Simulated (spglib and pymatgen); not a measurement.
Space group P-6m2 (No. 187); a = 4.085 Å, b = 4.085 Å, c = 3.809 Å, α = 90.00°, β = 90.00°, γ = 120.00°

```json
[
 {"atom": "Tm", "site": "1a", "symmetry": "-6m2", "x": "0.0000", "y": "0.0000", "z": "0.0000"},
 {"atom": "P", "site": "1f", "symmetry": "-6m2", "x": "0.6667", "y": "0.3333", "z": "0.5000"},
 {"atom": "Pt", "site": "1d", "symmetry": "-6m2", "x": "0.3333", "y": "0.6667", "z": "0.5000"}
]
```

In a 2×2×2 supercell of the conventional cell, repeated periodically, the Pt atom at (0.3333, 0.6667, 0.5000) of the first cell is replaced by Sc; no atom relaxes.

Question: What space group results, and how do the sites split?

Answer: Hexagonal, point group -6m2 (order 12, from 12), Pearson symbol hP24. Sites in one of the equivalent settings:

Space group P-6m2 (No. 187); a = b = 8.170 Å, c = 7.619 Å, α = β = 90.00°, γ = 120.00°

```csv
atom,site,symmetry,x,y,z
Tm,6n,.m.,0.3333,0.1667,0.2500
Tm,2h,3m.,0.3333,0.6667,0.2500
P,3j,mm2,0.1667,0.3333,0.0000
P,3k,mm2,0.1667,0.3333,0.5000
P,1e,-6m2,0.6667,0.3333,0.0000
P,1f,-6m2,0.6667,0.3333,0.5000
Sc,1a,-6m2,0.0000,0.0000,0.0000
Pt,1b,-6m2,0.0000,0.0000,0.5000
Pt,3j,mm2,0.0000,0.5000,0.0000
Pt,3k,mm2,0.5000,0.5000,0.5000
```

Coordinates from mp-7169 of the Materials Project (computed, not measured). Analysis: spglib and pymatgen, 0.01 Å.
